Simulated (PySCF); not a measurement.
PySCF input for C₂HF₄, SMILES F[C](F)C(F)F (connectivity only; charge and spin as stated), charge +1, multiplicity 1, TDA-B3LYP/def2-SVPD. Coordinates come from a B3LYP-D3(BJ)/def2-SVP optimisation. The spin state was assumed, not searched. The isomer is the one that the SMILES or the coordinates give; other isomers of the formula were not compared. One conformer was computed; it need not be the lowest.

```python
import numpy as np
from pyscf import gto, scf, dft, tdscf

mol = gto.M(
    atom='''
    F     1.37037509    0.04772034    1.05614022
    C     0.73141687   -0.05064960   -0.00000000
    F     1.37037509    0.04772034   -1.05614022
    C    -0.79634456   -0.35855395   -0.00000000
    F    -1.29903849    0.17031261    1.10236958
    F    -1.29903849    0.17031261   -1.10236958
    H    -0.89449282   -1.46937192   -0.00000000
    ''',
    basis='def2-SVPD',
    charge=1,
    spin=0,
    symmetry=True,
    max_memory=1600,
    verbose=4,
)
mf = dft.RKS(mol, xc='b3lyp').density_fit(auxbasis='def2-universal-jkfit')
mf.grids.level = 3
mf.conv_tol = 1e-9
mf.max_cycle = 100
mf.kernel()
mf.grids = dft.Grids(mol).set(level=1).build(with_non0tab=True)  # coarser grid for the response kernel
td = tdscf.TDA(mf)
td.singlet = True
td.nstates = 10
td.conv_tol = 1e-4
td.positive_eig_threshold = 1e-6
td.kernel(x0=td.get_init_guess(mf, 15))
td.analyze()
tt = tdscf.TDA(mf)
tt.singlet = False
tt.nstates = 4
tt.conv_tol = 1e-4
tt.positive_eig_threshold = 1e-6
tt.kernel(x0=tt.get_init_guess(mf, 9))
tt.analyze(verbose=3)
```

Output:

```
PySCF version 2.14.0

[INPUT] verbose = 4
[INPUT] num. atoms = 7
[INPUT] num. electrons = 48
[INPUT] charge = 1
[INPUT] spin (= nelec alpha-beta = 2S) = 0
[INPUT] symmetry True subgroup None
[INPUT] Mole.unit = angstrom
[INPUT] Symbol           X                Y                Z      unit          X                Y                Z       unit  Magmom
[INPUT]  1 F      1.370375090000   0.047720340000   1.056140220000 AA    2.589633608026   0.090178373171   1.995815764938 Bohr   0.0
[INPUT]  2 C      0.731416870000  -0.050649600000   0.000000000000 AA    1.382177567187  -0.095713872319   0.000000000000 Bohr   0.0
[INPUT]  3 F      1.370375090000   0.047720340000  -1.056140220000 AA    2.589633608026   0.090178373171  -1.995815764938 Bohr   0.0
[INPUT]  4 C     -0.796344560000  -0.358553950000   0.000000000000 AA   -1.504873119187  -0.677568766381   0.000000000000 Bohr   0.0
[INPUT]  5 F     -1.299038490000   0.170312610000   1.102369580000 AA   -2.454826971369   0.321844188460   2.083176594252 Bohr   0.0
[INPUT]  6 F     -1.299038490000   0.170312610000  -1.102369580000 AA   -2.454826971369   0.321844188460  -2.083176594252 Bohr   0.0
[INPUT]  7 H     -0.894492820000  -1.469371920000   0.000000000000 AA   -1.690346450190  -2.776710503926   0.000000000000 Bohr   0.0

nuclear repulsion = 258.678259685095
point group symmetry = Cs
symmetry origin: [-6.17053424e-09 -4.62790072e-09  0.00000000e+00]
symmetry axis x: [1.00000000e+00 8.35974643e-10 5.65437100e-18]
symmetry axis y: [ 8.35974643e-10 -1.00000000e+00  5.50075107e-23]
symmetry axis z: [0.00000000e+00 5.50075107e-23 1.00000000e+00]
num. orbitals of irrep A' = 80
num. orbitals of irrep A" = 60
number of shells = 56
number of NR pGTOs = 202
number of NR cGTOs = 140
basis = def2-SVPD
ecp = {}


******** <class 'pyscf.df.df_jk.DFSymAdaptedRKS'> ********
method = DFSymAdaptedRKS
initial guess = minao
damping factor = 0
level_shift factor = 0
DIIS = <class 'pyscf.scf.diis.CDIIS'>
diis_start_cycle = 1
diis_space = 8
diis_damp = 0
SCF conv_tol = 1e-09
SCF conv_tol_grad = None
SCF max_cycles = 100
direct_scf = False
XC library pyscf.dft.libxc version 7.1.2
    S. Lehtola, C. Steigemann, M. J. T. Oliveira, and M. A. L. Marques,  SoftwareX 7, 1–5 (2018)
XC functionals = b3lyp
    P. J. Stephens, F. J. Devlin, C. F. Chabalowski, and M. J. Frisch,  J. Phys. Chem. 98, 11623 (1994)
radial grids:
    Treutler-Ahlrichs [JCP 102, 346 (1995); DOI:10.1063/1.469408] (M4) radial grids

becke partition: Becke, JCP 88, 2547 (1988); DOI:10.1063/1.454033
pruning grids: <function nwchem_prune>
grids dens level: 3
symmetrized grids: True
atomic radii adjust function: <function treutler_atomic_radii_adjust>
small_rho_cutoff = 0
Freeze 0 electrons in irreps []
    48 free electrons in irreps A' A"
Set gradient conv threshold to 3.16228e-05
Initial guess from minao.
tot grids = 95096
******** <class 'pyscf.df.df.DF'> ********
auxbasis = def2-universal-jkfit
init E= -476.831348350968
HOMO (A') = -0.353831461388822  LUMO (A') = -0.0958181349202416  gap/eV = 7.02090
cycle= 1 E= -475.235766211654  delta_E=  1.6  |g|= 1.01  |ddm|= 3.08
HOMO (A") = -0.611344555682356  LUMO (A') = -0.556525798328618  gap/eV = 1.49169
cycle= 2 E= -474.859073772188  delta_E= 0.377  |g|= 1.86  |ddm|= 2.15
HOMO (A') = -0.637584971203114  LUMO (A') = -0.444613914499129  gap/eV = 5.25101
cycle= 3 E= -475.438594547353  delta_E= -0.58  |g|= 0.138  |ddm|= 1.34
HOMO (A') = -0.623576559093984  LUMO (A') = -0.412438266218658  gap/eV = 5.74537
cycle= 4 E= -475.441335969249  delta_E= -0.00274  |g|= 0.0455  |ddm|= 0.137
HOMO (A') = -0.622026190789074  LUMO (A') = -0.414824218022142  gap/eV = 5.63825
cycle= 5 E= -475.441581093939  delta_E= -0.000245  |g|= 0.0219  |ddm|= 0.0411
HOMO (A') = -0.62381895736249  LUMO (A') = -0.41538210417273  gap/eV = 5.67186
cycle= 6 E= -475.44165500916  delta_E= -7.39e-05  |g|= 0.00217  |ddm|= 0.0161
HOMO (A') = -0.623697542871579  LUMO (A') = -0.415058323106432  gap/eV = 5.67736
cycle= 7 E= -475.441655886779  delta_E= -8.78e-07  |g|= 0.000375  |ddm|= 0.00265
HOMO (A') = -0.623670367811085  LUMO (A') = -0.415125560380189  gap/eV = 5.67479
cycle= 8 E= -475.441655915359  delta_E= -2.86e-08  |g|= 0.000152  |ddm|= 0.0006
HOMO (A') = -0.623691121075157  LUMO (A') = -0.415127822432112  gap/eV = 5.67530
cycle= 9 E= -475.441655920668  delta_E= -5.31e-09  |g|= 2.14e-05  |ddm|= 0.000173
HOMO (A') = -0.623690941745206  LUMO (A') = -0.415130865492585  gap/eV = 5.67521
cycle= 10 E= -475.441655920773  delta_E= -1.05e-10  |g|= 2.97e-06  |ddm|= 3.52e-05
HOMO (A') = -0.623690525169132  LUMO (A') = -0.415130010336513  gap/eV = 5.67522
Extra cycle  E= -475.441655920774  delta_E= -4.55e-13  |g|= 2.1e-06  |ddm|= 7.09e-06
converged SCF energy = -475.441655920774
tot grids = 34032
Overwritten attributes  positive_eig_threshold  of <class 'pyscf.tdscf.rks.TDA'>


******** <class 'pyscf.tdscf.rks.TDA'> for <class 'pyscf.df.df_jk.DFSymAdaptedRKS'> ********
nstates = 10 singlet
deg_eia_thresh = 1.000e-03
wfnsym = None
conv_tol = 0.0001
eigh lindep = 1e-12
eigh level_shift = 0
eigh max_cycle = 100


Excitation energies (eV)
[ 4.57063885  5.71221195  6.22076857  6.23926136  8.15340205  8.53736234
  9.78468664  9.97957946 10.18315604 10.37381156]

** Singlet excitation energies and oscillator strengths **
Excited State   1:   A'      4.57064 eV    271.26 nm  f=0.0156
      24 -> 25        0.70312
Excited State   2:   A"      5.71221 eV    217.05 nm  f=0.0009
      23 -> 25       -0.70568
Excited State   3:   A'      6.22077 eV    199.31 nm  f=0.0163
      22 -> 25       -0.70280
Excited State   4:   A"      6.23926 eV    198.72 nm  f=0.0000
      21 -> 25        0.70529
Excited State   5:   A"      8.15340 eV    152.06 nm  f=0.0002
      20 -> 25        0.70063
Excited State   6:   A'      8.53736 eV    145.23 nm  f=0.0016
      19 -> 25        0.70042
Excited State   7:   A"      9.78469 eV    126.71 nm  f=0.0067
      17 -> 25        0.69509
Excited State   8:   A'      9.97958 eV    124.24 nm  f=0.0030
      16 -> 25       -0.41631
      24 -> 26        0.56314
Excited State   9:   A'     10.18316 eV    121.75 nm  f=0.1171
      16 -> 25       -0.55557
      24 -> 26       -0.42174
Excited State  10:   A"     10.37381 eV    119.52 nm  f=0.0770
      18 -> 25       -0.52397
      24 -> 27        0.44032

** Transition electric dipole moments (AU) **
state          X           Y           Z        Dip. S.      Osc.
  1         0.2402      0.2851      0.0000      0.1390      0.0156
  2        -0.0000      0.0000      0.0817      0.0067      0.0009
  3         0.3238     -0.0484      0.0000      0.1072      0.0163
  4         0.0000     -0.0000      0.0154      0.0002      0.0000
  5         0.0000      0.0000     -0.0277      0.0008      0.0002
  6        -0.0457     -0.0747     -0.0000      0.0077      0.0016
  7         0.0000      0.0000     -0.1675      0.0280      0.0067
  8        -0.1105     -0.0096     -0.0000      0.0123      0.0030
  9        -0.6275     -0.2751     -0.0000      0.4695      0.1171
 10         0.0000     -0.0000     -0.5503      0.3028      0.0770

** Transition velocity dipole moments (imaginary part, AU) **
state          X           Y           Z        Dip. S.      Osc.
  1         0.0062     -0.0703      0.0000      0.0050      0.0198
  2        -0.0000      0.0000      0.0071      0.0001      0.0002
  3         0.0288      0.0161      0.0000      0.0011      0.0032
  4        -0.0000     -0.0000      0.0006      0.0000      0.0000
  5        -0.0000      0.0000     -0.0047      0.0000      0.0000
  6        -0.0114      0.0056     -0.0000      0.0002      0.0003
  7         0.0000      0.0000     -0.0206      0.0004      0.0008
  8         0.0136      0.0232     -0.0000      0.0007      0.0013
  9        -0.1462     -0.0551      0.0000      0.0244      0.0435
 10         0.0000     -0.0000     -0.0358      0.0013      0.0022

** Transition magnetic dipole moments (imaginary part, AU) **
state          X           Y           Z
  1        -0.0000      0.0000      0.1081
  2         0.0684      0.1084      0.0000
  3         0.0000      0.0000     -0.5266
  4        -0.2065      0.1163     -0.0000
  5         0.4606      0.1005     -0.0000
  6         0.0000     -0.0000     -0.9485
  7        -0.1704      0.0918      0.0000
  8        -0.0000     -0.0000     -0.2305
  9        -0.0000     -0.0000      0.2135
 10        -0.3643      0.0920      0.0000


******** <class 'pyscf.tdscf.rks.TDA'> for <class 'pyscf.df.df_jk.DFSymAdaptedRKS'> ********
nstates = 4 triplet
deg_eia_thresh = 1.000e-03
wfnsym = None
conv_tol = 0.0001
eigh lindep = 1e-12
eigh level_shift = 0
eigh max_cycle = 100


Excitation energies (eV)
[3.85212906 5.64393124 5.84674049 6.17201884]

** Triplet excitation energies and oscillator strengths **
Excited State   1:   A'      3.85213 eV    321.86 nm  f=0.0000
Excited State   2:   A"      5.64393 eV    219.68 nm  f=0.0000
Excited State   3:   A'      5.84674 eV    212.06 nm  f=0.0000
Excited State   4:   A"      6.17202 eV    200.88 nm  f=0.0000
```

The calculation finished and met its thresholds.

Cost: around 80 core-seconds (rough).
